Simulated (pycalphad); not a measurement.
Computed with pycalphad from the COST 507 light-alloy database (1999), at 1 atm. These are 1990s assessments: newer ones move some temperatures and phases. Phase fractions are per mole of atoms. Kinetics are ignored, which matters at the lower temperatures.

### Question
Give the equilibrium state of Cu-36.94Mg (wt.%) at 152 °C.

### Answer
```
T = 425.00 K, P = 101325 Pa, N = 1 mol of atoms
G = -24235 J/mol, H = -6592 J/mol, S = 41.51 J/(mol K)  (SER reference)
chemical potentials (J/mol): Cu -28214, Mg -21637
phase             fraction      x(Cu)      x(Mg)
CUMG2               0.8147     0.3333     0.6667
LAVES_C15           0.1853     0.6661     0.3339
```

Database names, with the compositions (at.%) that they take in these runs: CUMG2: Mg 67 Cu 33; LAVES_C15: Cu 64-67 Mg 33-36.
